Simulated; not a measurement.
## CsLaS2 (R-3m): the host for defect calculations

Before any defect goes in: CsLaS2 (R-3m) at rest, and how it screens a charge.

Main program and level: unnamed code; plane-wave PAW DFT, LDA; relaxation of the host's cell and atoms, in the first sound run; inputs show where later runs differ.

## 1. The starting structure

It takes space group R-3m (No. 166, trigonal). The conventional cell has a = 4.332 Å, b = 4.332 Å, c = 24.302 Å, α = 90.00°, β = 90.00°, γ = 120.00°. Nearest to Cs lie 6 S at 3.56 Å. Nearest to La lie 6 S at 2.93 Å. Nearest to S lie 3 La at 2.93 Å and 3 Cs at 3.56 Å. Farther neighbours and most contacts between anions are not listed.

## 2. Host cell relaxation

Lattice and positions are set free, within the symmetry that the program keeps.

Contents of cell/input.yaml:

```yaml
crystal:
  lattice:
    - [2.1659806, 1.2505295, 8.1006467]
    - [-2.1659806, 1.2505295, 8.1006467]
    - [0.0, -2.501059, 8.1006467]
  atoms:
    - { symbol: Cs, position: [1.0, 0.0, 0.0] }
    - { symbol: La, position: [0.5, 0.5, 0.5] }
    - { symbol: S, position: [0.22908551, 0.22908551, 0.22908551] }
    - { symbol: S, position: [0.77091449, 0.77091449, 0.77091449] }
basis:
  ecutwfc: 420
  xc_grid: 2
hamiltonian:
  xc: lda
kpoints:
  mp_grid: { grid: [8, 8, 8] }
scf:
  occupations: { method: fixed }
  max_iter: 100
relax:
  f_tol: 0.005
  max_steps: 60
  cell: {}
output:
  forces: true
  stress: true
checkpoint:
  write: "../cell.run"
  compress: false
  write_wavefunctions: false
  write_every: 100000
```

On the command line:

```bash
$ dft run input.yaml --threads 2 --pin off --max-ram 3768MiB --backend cpu --events-out ev --progress --plain --runs-dir out
```

Numbers of over 12 decimals in the logs are rounded to 6 here.

What it wrote:

```text
[... repeated set-up lines and file paths are left out, and long positions are rounded to six places ...]
basis.fft_grid_basis auto: the FFT boxes are laid along the combinations [[1, 0, -1], [0, 1, -1], [0, 0, 1]] of the cell's own vectors, 4.332, 4.332 and 8.478 Å long. The dense box has 30×30×60 points. [...]
Engine: dft, aarch64-unknown-linux-gnu
Pseudopotentials: kind: paw
Pseudopotential: Cs, paw, valence charge 9, recommended cutoff 420 eV (normal), Cs.paw
Pseudopotential: La, paw, valence charge 11, recommended cutoff 420 eV (normal), La.paw
Pseudopotential: S, paw, valence charge 6, recommended cutoff 420 eV (normal), S.paw
Functional definition: SPW92
  exchange = slater_x
  correlation = pw_c
Crystal: 4 atoms, lattice volume = 131.650 Å³
Basis set: ecut = 420 eV, 2577 PW (Γ), FFT grids on a1−a3, a2−a3, a3, exchange–correlation on 60×60×120 points (8 copies of the dense FFT grid, shifted against one another)
Bands: 20, of which v1, the nominal top of the filled ones, is band 16 counted from 1 (15 counted from 0)
Symmetry: 12 space group operations
Space group: R-3m (ITA 166), of the structure as read, at distance tolerance 5.1e-5 Å
k-points: 65 of 512
Non-local potential: Cs, projectors of the file, l = 0: 3, l = 1: 2, l = 2: 2, l = 3: 2
Non-local potential: La, projectors of the file, l = 0: 3, l = 1: 2, l = 2: 2, l = 3: 3
Non-local potential: S, projectors of the file, l = 0: 2, l = 1: 2, l = 2: 2
PAW form: soft (Blöchl's): semilocal exchange-correlation on the pseudo side does not see the compensation charge
PAW frozen core: Cs, regenerated for the run's functional, and the local potential with it (the file was generated under x = pbe(κ = 0.804, μ = 0.219515), c = pbe(β = 0.066725))
PAW frozen core: La, regenerated for the run's functional, and the local potential with it (the file was generated under x = pbe(κ = 0.804, μ = 0.219515), c = pbe(β = 0.066725))
PAW frozen core: S, regenerated for the run's functional, and the local potential with it (the file was generated under x = pbe(κ = 0.804, μ = 0.219515), c = pbe(β = 0.066725))
PAW one-centre angular grid: Cs, 194 points (default); XC on 64 Gauss nodes
PAW one-centre angular grid: La, 590 points (default); XC on 64 Gauss nodes
PAW one-centre angular grid: S, 110 points (default); XC on 64 Gauss nodes
Initial density: superposition of atomic densities (neutral atoms: chi_scale 0, normalization atom), corrected by the library's trained network
Initial wavefunctions: pseudopotential atomic-orbital guess
Functional: x = slater, c = lda
SCF iter   1: F=—  HF=-13327.712086 eV  |F-HF|=—  |Δ(HF+E_count)|=         —  Δρ=5.38e-3  dr2=5.76e-2  ethr=1.77e-3  ⟨swp⟩=6.3  Hψ=5539  notcnv=0  defer=46
preconditioner: auto → Resta (q_TF=auto, 2.155 Å⁻¹)  ε∞=4.0  [insulator: Δε(μ)=2.202 eV  Ē_g=9.856 eV  n_scr=28 (ndim 8)  ℏωp=17.1 eV  f_vac=0.019  ε∞_Penn≈4.0]
SCF iter   2: F=—  HF=-13327.697863 eV  |F-HF|=—  |Δ(HF+E_count)|=   1.42e-2  Δρ=2.35e-3  dr2=7.00e-3  ethr=1.80e-4  ⟨swp⟩=4.0  Hψ=2953  notcnv=0  defer=118
SCF iter   3: F=—  HF=-13327.696355 eV  |F-HF|=—  |Δ(HF+E_count)|=   1.51e-3  Δρ=1.00e-3  dr2=1.38e-3  ethr=2.19e-5  ⟨swp⟩=3.7  Hψ=2498  notcnv=0  defer=122
SCF iter   4: F=—  HF=-13327.696086 eV  |F-HF|=—  |Δ(HF+E_count)|=   2.69e-4  Δρ=1.38e-4  dr2=4.06e-5  ethr=4.31e-6  ⟨swp⟩=2.4  Hψ=1966  notcnv=0  defer=106
SCF iter   5: F=—  HF=-13327.696096 eV  |F-HF|=—  |Δ(HF+E_count)|=   9.48e-6  Δρ=4.45e-5  dr2=3.20e-6  ethr=1.27e-7  ⟨swp⟩=2.4  Hψ=2207  notcnv=0  defer=36
SCF iter   6: F=—  HF=-13327.696098 eV  |F-HF|=—  |Δ(HF+E_count)|=   2.03e-6  Δρ=7.30e-6  dr2=1.39e-7  ethr=1.00e-8  ⟨swp⟩=2.0  Hψ=1862  notcnv=0  defer=37
SCF iter   7: F=-13327.696098 eV  HF=-13327.696098 eV  |F-HF|=2.86e-9  |Δ(HF+E_count)|=   7.75e-8  Δρ=1.64e-6  dr2=4.76e-9  ethr=3.13e-10  ⟨swp⟩=4.8  Hψ=4796  notcnv=0
SCF 1 converged in 7 iterations: F = -13327.696098 eV  dr2 = 4.76e-9
  greatest PAW one-centre occupation: 0.973 electrons in one spin orbital (limit 2), on the La atom at site 1 (counted from 0), in its partial waves of l = 0
relax step   1: F+E_penalty+E_count = -13327.69609773 eV  Δ(F+E_penalty+E_count) = +0.000e0 eV  max|allowed force component| = 1.715e-1 eV/Å  Δτ_max = 0.0000 Å  P = -3.090 GPa  Ω = 131.650 Å³  (7 SCF iters, dr2 threshold 1.00e-7 eV, accepted)
[... the SCF cycles and remarks between the steps are left out from here to the last step ...]
relax step   2: F+E_penalty+E_count = -13327.76302295 eV  Δ(F+E_penalty+E_count) = -6.693e-2 eV  max|allowed force component| = 4.505e-1 eV/Å  Δτ_max = 0.0362 Å  P = +1.199 GPa  Ω = 121.053 Å³  energy of the carried Pulay correction = +2.846e-4 eV  (6 SCF iters, dr2 threshold 4.00e-7 eV, accepted)
relax step   3: F+E_penalty+E_count = -13327.78874630 eV  Δ(F+E_penalty+E_count) = -2.572e-2 eV  max|allowed force component| = 1.417e-1 eV/Å  Δτ_max = 0.0856 Å  P = +0.125 GPa  Ω = 121.130 Å³  energy of the carried Pulay correction = +2.824e-4 eV  (6 SCF iters, dr2 threshold 4.00e-7 eV, accepted)
relax step   4: F+E_penalty+E_count = -13327.79238120 eV  Δ(F+E_penalty+E_count) = -3.635e-3 eV  max|allowed force component| = 7.927e-3 eV/Å  Δτ_max = 0.0246 Å  P = +0.169 GPa  Ω = 121.667 Å³  energy of the carried Pulay correction = +2.675e-4 eV  (5 SCF iters, dr2 threshold 4.00e-7 eV, accepted)
relax step   5: F+E_penalty+E_count = -13327.79261915 eV  Δ(F+E_penalty+E_count) = -2.380e-4 eV  max|allowed force component| = 1.790e-3 eV/Å  Δτ_max = 0.0013 Å  P = -0.015 GPa  Ω = 122.119 Å³  energy of the carried Pulay correction = +2.549e-4 eV  (4 SCF iters, dr2 threshold 9.93e-8 eV, accepted)
Initial wavefunctions: pseudopotential atomic-orbital guess (no wavefunctions were taken with the density)
iter 1 solved again at ethr=1.20e-7 eV; its pass at ethr=3.10e-3 eV (dr2=3.85e-5 eV) is discarded
SCF iter   1: F=—  HF=-13327.792410 eV  |F-HF|=—  |Δ(HF+E_count)|=         —  Δρ=2.91e-5  dr2=1.83e-7  ethr=1.20e-7  ⟨swp⟩=3.6  Hψ=9994  notcnv=0  defer=120
SCF iter   2: F=—  HF=-13327.792410 eV  |F-HF|=—  |Δ(HF+E_count)|=   5.77e-7  Δρ=1.49e-5  dr2=4.71e-8  ethr=5.72e-10  ⟨swp⟩=2.2  Hψ=2276  notcnv=0  defer=101
SCF iter   3: F=—  HF=-13327.792410 eV  |F-HF|=—  |Δ(HF+E_count)|=   4.53e-8  Δρ=2.26e-6  dr2=6.46e-9  ethr=1.47e-10  ⟨swp⟩=2.2  Hψ=2223  notcnv=0  defer=101
SCF iter   4: F=—  HF=-13327.792410 eV  |F-HF|=—  |Δ(HF+E_count)|=  3.17e-10  Δρ=6.31e-7  dr2=3.57e-10  ethr=2.02e-11  ⟨swp⟩=2.0  Hψ=1690  notcnv=0  defer=102
SCF iter   5: F=-13327.792410 eV  HF=-13327.792410 eV  |F-HF|=3.64e-12  |Δ(HF+E_count)|=  1.13e-10  Δρ=1.18e-7  dr2=1.36e-11  ethr=1.00e-12  ⟨swp⟩=3.4  Hψ=6065  notcnv=0
SCF 6 converged in 5 iterations: F = -13327.792410 eV  dr2 = 1.36e-11
relax step   6: F+E_penalty+E_count = -13327.79241041 eV  Δ(F+E_penalty+E_count) = +2.087e-4 eV  max|allowed force component| = 1.759e-3 eV/Å  Δτ_max = 0.0000 Å  P = -0.016 GPa  Ω = 122.119 Å³  stress off target by 2.49e-2 GPa  SCF on the basis re-selected at this cell (its energy is not comparable with the rows above)  (5 SCF iters)
basis re-selected at this cell: Δ(F+E_penalty+E_count) = +2.087e-4 eV, ΔP = -0.001 GPa vs the last step (what re-selecting the basis moved, of the pressure what is left beyond the Pulay correction that the steps carried, after the strain that the cell walked [...]
SCF converged after 5 iterations
Free energy (F): -13327.792410 eV
Harris-Foulkes:  -13327.792410 eV  (|F-HF|=3.64e-12)
Internal energy: -13327.792410 eV  (E = F + TS)
E sigma→0 (E₀):  -13327.792410 eV
Fermi energy:    5.935776 eV
--- Per-component energies (eV) ---
  E_band       = -95.183762
  E_kinetic    = 551.875431
  E_local      = -924.084710  (includes V_loc(G=0)·N_el)
  E_nonlocal   = 191.914014
  E_hartree    = 320.106384
  E_xc         = -506.056996
  E_vxc        = -452.565300  (∫ρ·V_xc dr)
  E_paw        = -11285.497193  (= ΣΔE_a)
  E_vpaw       = -102.535910  (= ΣTr[D̂ρ^β])
  E_aug_tail   = 0.000001  (compensation charges beyond the density's cutoff)
  E_ewald      = -1676.949009
  E_core_change = 0.899668  (= ΣΔE_core)
  E_smearing   = -0.000000  (= −TS)
  E_closure    = 0.000000  (closes the sum)
  Σ components = -13327.792410   (vs F -13327.792410, Δ=0.00e0)
--- Forces (eV/Å), atoms counted from 1 ---
  atom   1  Cs    -0.00000000     0.00000000    -0.00000000
  atom   2  La     0.00000000     0.00000000     0.00000000
  atom   3  S      0.00000000     0.00000000    -0.00175938
  atom   4  S      0.00000000    -0.00000000     0.00175938
  max |Σ_I F_I| component: 5.26e-31 eV/Å
--- Stress (GPa, compression-positive) ---
       -0.011237       0.000000      -0.000000
        0.000000      -0.011237       0.000000
       -0.000000       0.000000      -0.024909
  P = ⅓ Tr σ = -0.0158 GPa (-0.158 kbar)
--- Relaxed structure (5 steps of the walk, 5 accepted, 1 SCFs on fresh bases) ---
  F+E_penalty+E_count = -13327.79241041 eV   max|allowed force component| = 1.759e-3 eV/Å   (the final SCF, on the basis selected at the relaxed cell)
  cell:  # Å, volume = 122.1194 Å³
    - [2.121510, 1.224855, 7.832558]
    - [-2.121510, 1.224855, 7.832558]
    - [0, -2.449709, 7.832558]
  atoms:
    - { symbol: Cs, position: [1.0, 0.0, -5.551115123125783e-17] }
    - { symbol: La, position: [0.5, 0.5, 0.5] }
    - { symbol: S, position: [0.230053, 0.230053, 0.230053] }
    - { symbol: S, position: [0.769947, 0.769947, 0.769947] }
```

Elapsed: 29 s, on 2 threads of Arm Neoverse V1, shared host; peak memory 0.5 GiB; 57 s of CPU time.

The steps of the relaxation:

| step | energy less that of the first step (eV) | largest force component (eV/Å) | pressure (GPa) | volume (Å³) |
| --- | --- | --- | --- | --- |
| 1 | 0.0000 | 0.1715 | -3.09 | 131.65 |
| 2 | -0.0669 | 0.4505 | 1.20 | 121.05 |
| 3 | -0.0926 | 0.1417 | 0.13 | 121.13 |
| 4 | -0.0963 | 0.0079 | 0.17 | 121.67 |
| 5 | -0.0965 | 0.0018 | -0.02 | 122.12 |
| 6* | -0.0963 | 0.0018 | -0.02 | 122.12 |

Relaxation steps marked * repeat the geometry before them on a plane-wave basis chosen anew for their cell, so energy and pressure can jump there.

Forces are held to the 12 operations that the run works with; a distortion that breaks them can't arise in this run.

| conventional cell, symmetrised | before | after | change |
| --- | --- | --- | --- |
| a (Å) | 4.332 | 4.243 | -2.1 % |
| b (Å) | 4.332 | 4.243 | -2.1 % |
| c (Å) | 24.302 | 23.498 | -3.3 % |
| volume (Å³/atom) | 32.91 | 30.53 | -7.2 % |

The atoms that moved most (Å, as changes of fractional coordinates times the final cell):

| atom | dx | dy | dz | length |
| --- | --- | --- | --- | --- |
| S3 | 0.000 | 0.000 | 0.023 | 0.023 |
| S4 | 0.000 | 0.000 | -0.023 | 0.023 |

Final coordinates:

```xyz
4
Lattice="2.1215 1.2249 7.8326 -2.1215 1.2249 7.8326 0.0000 -2.4497 7.8326" Properties=species:S:1:pos:R:3 pbc="T T T"
Cs    2.1215    1.2249    7.8326
La    0.0000    0.0000   11.7488
S     0.0000    0.0000    5.4057
S     0.0000    0.0000   18.0920
```

Numbers from this step:

- pressure: -0.01579 GPa

The relaxation ends with a largest force component of 0.0018 eV/Å and a pressure of -0.02 GPa.

## 3. Dielectric tensors of the host

The response to a uniform electric field gives the electronic dielectric tensor.

This step: plane-wave PAW DFPT, LDA; dielectric tensors, Born charges and zone-centre modes of the host.

Contents of eps/input.yaml:

```yaml
crystal:
  lattice:
    - [2.1215102843, 1.2248545337, 7.8325583703]
    - [-2.1215102843, 1.2248545337, 7.8325583703]
    - [0.0, -2.4497090674, 7.8325583703]
  atoms:
    - { symbol: Cs, position: [1.0, 0.0, 0.0] }
    - { symbol: La, position: [0.5, 0.5, 0.5] }
    - { symbol: S, position: [0.2300532048, 0.2300532048, 0.2300532048] }
    - { symbol: S, position: [0.7699467952, 0.7699467952, 0.7699467952] }
basis:
  ecutwfc: 420
hamiltonian:
  xc: lda
kpoints:
  mp_grid: { grid: [7, 7, 7] }
scf:
  occupations: { method: fixed }
  max_iter: 100
phonons:
  method: dfpt
  dielectric: true
  rigid_motions: translations
```

What it wrote:

```text
[...]
Crystal: 4 atoms, lattice volume = 122.119 Å³
Basis set: ecut = 420 eV, 2361 PW (Γ), exchange–correlation on 120×120×120 points (8 copies of the dense FFT grid, shifted against one another)
Bands: 20, of which v1, the nominal top of the filled ones, is band 16 counted from 1 (15 counted from 0)
Symmetry: 12 space group operations
k-points: 100 of 343 (irreducible under 2 space group operations, time reversal used)
[...]
SCF iter   1: F=—  HF=-13327.807612 eV  |F-HF|=—  |Δ(HF+E_count)|=         —  Δρ=5.47e-3  dr2=5.24e-2  ethr=1.77e-3  ⟨swp⟩=6.2  Hψ=8493  notcnv=0  defer=109
[...]
SCF iter   9: F=-13327.792344 eV  HF=-13327.792344 eV  |F-HF|=5.46e-12  |Δ(HF+E_count)|=  2.36e-11  Δρ=5.39e-8  dr2=4.63e-12  ethr=1.00e-12  ⟨swp⟩=11.6  Hψ=15060  notcnv=0
SCF 1 converged in 9 iterations: F = -13327.792344 eV  dr2 = 4.63e-12
[...]
NSCF: frozen V_eff on 10 k-points
DFPT response loops at Γ: preconditioner auto → Resta (q_TF=auto, 2.182 Å⁻¹)  ε∞=5.1 (no band partly filled); β = 1.00, the filter's whole step (`scf.mixing.beta` (0.50) is not read by the response loops at its default; [...]
── the response to a field inside a basis, on 8×8×8 k-points: an SCF that follows is theirs, and a resumed run solves both again ──
Bands: 17, of which v1, the nominal top of the filled ones, is band 16 counted from 1 (15 counted from 0)
k-points: 60 of 512
[...]
Eigensolver: Dense (60 Hₖ)
SCF iter   1: F=—  HF=-13327.787599 eV  |F-HF|=—  |Δ(HF+E_count)|=         —  Δρ=6.75e-5  dr2=1.11e-6  ethr=1.00e-1
[...]
SCF iter   3: F=-13327.787600 eV  HF=-13327.787600 eV  |F-HF|=9.33e-10  |Δ(HF+E_count)|=   3.38e-7  Δρ=1.29e-6  dr2=1.93e-9  ethr=1.05e-9
SCF 1 converged in 3 iterations: F = -13327.787600 eV  dr2 = 1.93e-9
[...]
SCF converged after 9 iterations
Free energy (F): -13327.792344 eV
[...]
Internal energy: -13327.792344 eV  (E = F + TS)
E sigma→0 (E₀):  -13327.792344 eV
Fermi energy:    5.929542 eV
[...]
--- Band table (eV; the first three rows and the last of 100) ---
[...]
[... further k-points left out ...]
--- Phonons (Γ-DFPT): 6 representative perturbations + reference, on 100 of 343 k-points (Σ response iterations 18) ---
  k mesh reduced under 2 symmetry operations, with k and −k counted as one. Each operation leaves every solved perturbation unchanged. A smaller set is not considered because the run solves the response to a homogeneous field
  ASR residual: 2.211e-5 → 0.000e0 eV/Å²; symmetrization residual: 4.237e-6 eV/Å²
  ASR residual per site (eV/Å²): 1.54e-5 2.21e-5 1.55e-5 1.55e-5
  Γ frequencies (cm⁻¹): 0.00 0.00 0.00 58.82 58.82 103.45 170.05 170.05 193.86 193.86 212.08 243.89
  ε∞ (high-frequency dielectric tensor):
        5.401389     0.000000     0.000000
        0.000000     5.401389     0.000000
        0.000000     0.000000     4.545503
  ε⁰ (static dielectric tensor: ions relaxed, cell fixed):
       14.557471     0.000000    -0.000000
        0.000000    14.557471     0.000000
       -0.000000     0.000000     9.557291
  ε⁰ − ε∞ (ionic part):
        9.156082     0.000000    -0.000000
        0.000000     9.156082     0.000000
       -0.000000     0.000000     5.011788
  softest optical mode at Γ: 58.82 cm⁻¹; the repairs (sum rule, projections) moved no ω² at Γ by more than (0.75 cm⁻¹)²
  Born effective charges Z* (e; rows j = field, columns β = displacement):
    site 0:
         1.10712    0.00000    0.00000
         0.00000    1.10712    0.00000
         0.00000   -0.00000    2.04266
    site 1:
         4.48382   -0.00000   -0.00000
        -0.00000    4.48382    0.00000
        -0.00000    0.00000    2.16298
    site 2:
        -2.79547    0.00000    0.00000
         0.00000   -2.79547   -0.00000
         0.00000   -0.00000   -2.10282
    site 3:
        -2.79547    0.00000    0.00000
         0.00000   -2.79547   -0.00000
         0.00000   -0.00000   -2.10282
  Z* charge neutrality: 1.240e-3 e pre-enforcement
  solved inside a basis spanned on kpoints, on 8×8×8 k-points, its susceptibility summed on 12×12×12: ε∞ is read to err by 1.4e-2, Z* by 2.0e-2 e (field_mesh: kpoints solves on kpoints); Z* is corrected for what the basis lacks
  optical modes at Γ without the LO–TO term, one row a degenerate level:
      ω (cm⁻¹)  modes    IR ((D/Å)²/amu)
         58.82      2             0.0978
        103.45      1             1.5740
        170.05      2            29.5002
        193.86      2             0.0000
        212.08      1             6.2914
        243.89      1             0.0000
  optical modes at Γ + LO–TO along q̂ = [1.0000, 0.0000, 0.0000]:
      ω (cm⁻¹)  modes    IR ((D/Å)²/amu)
         58.82      1             0.0489
         59.29      1             0.0059
        103.45      1             1.5740
        170.05      1            14.7501
        193.86      2             0.0000
        212.08      1             6.2914
        243.89      1             0.0000
        276.97      1            14.7931
  optical modes at Γ + LO–TO along q̂ = [0.0000, 1.0000, 0.0000]:
      ω (cm⁻¹)  modes    IR ((D/Å)²/amu)
         58.82      1             0.0489
         59.29      1             0.0059
        103.45      1             1.5740
        170.05      1            14.7501
        193.86      2             0.0000
        212.08      1             6.2914
        243.89      1             0.0000
        276.97      1            14.7931
  optical modes at Γ + LO–TO along q̂ = [0.0000, 0.0000, 1.0000]:
      ω (cm⁻¹)  modes    IR ((D/Å)²/amu)
         58.82      2             0.0978
        118.72      1             0.4725
        170.05      2            29.5002
        193.86      2             0.0000
        243.89      1             0.0000
        267.97      1             7.3929
```

Wall time 5 min (2 threads); peak memory 1.7 GiB.

Electronic dielectric tensor:

```
5.40 0.00 0.00
0.00 5.40 0.00
0.00 0.00 4.55
```

Static dielectric tensor:

```
14.56  0.00  0.00
 0.00 14.56  0.00
 0.00  0.00  9.56
```

The principal values of the electronic dielectric tensor are 4.55, 5.40 and 5.40. The principal values of the static dielectric tensor are 9.56, 14.56 and 14.56.

## 4. Summary of results

```yaml
primitive_cell_vectors_lengths: 8.207, 8.207, 8.207 Å
electronic_dielectric_constant: principal values (4.55, 5.40, 5.40)
static_dielectric_constant: principal values (9.56, 14.56, 14.56)
gap_on_the_k_mesh_of_the_response_run_lda: 2.28 eV
```

In words: First to last step the energy falls by 0.096 eV, across changes of basis; the largest move, 0.023 Å, is that of S3 and 1 other atom alike. The k-mesh can miss the band edges, so this gap is an upper bound at this level. All at zero temperature.

[Logs are printed without paths, hosts, clocks, repeated set-up lines and the standing remarks that a program may print on its own settings, such as how far it seeks lower states.]

[Hosts, paths, dates, database ids (printed as entryN), source tags and the programs' standing remarks are cut or masked in the printed files.]

[Runs of the host that timed out are not shown.]

[For some hosts the program warned that the k-mesh of the response run may be too coarse for force constants and the static dielectric constant; such warnings are not always shown.]
